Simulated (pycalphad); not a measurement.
CALPHAD calculation (pycalphad, COST 507 light-alloy database (1999)), 1 atm. The data set is of 1999 and partly superseded.

Molar enthalpy of Mg-43.6Zn (at.%) in equilibrium (SER reference):

```tsv
T (K)	H (kJ/mol)	phases
1150	28.19	liquid
1100	26.48	liquid
1050	24.72	liquid
1000	22.91	liquid
950	21.04	liquid
900	19.14	liquid
850	17.22	liquid
800	15.28	liquid
775	14.30	liquid
750	12.43	liquid + LAVES_C14
700	8.94	liquid + LAVES_C14
650	5.56	liquid + MG2ZN3
600	0.26	MGZN + MG7ZN3
575	-0.53	MGZN + hcp
550	-1.23	MGZN + hcp
500	-2.63	MGZN + hcp
450	-3.99	MGZN + hcp
400	-5.32	MGZN + hcp
350	-6.62	MGZN + hcp
```

Cooling from 775 K to 600 K, across the freezing range, releases 14.0 kJ/mol, or 333 J/g. The slope is 39 J/(mol K) in the liquid and 31 J/(mol K) just below the solidus, where it includes any heat of precipitation. Liquidus 767 K, solidus 614 K. Changes were sought between steps of 25 K, so a narrower field can be missed.

Database names, with the compositions (at.%) that they take in these runs: LAVES_C14: Zn 66 Mg 34; MG2ZN3: Zn 60 Mg 40; MGZN: Zn 52 Mg 48; MG7ZN3: Mg 72 Zn 28.
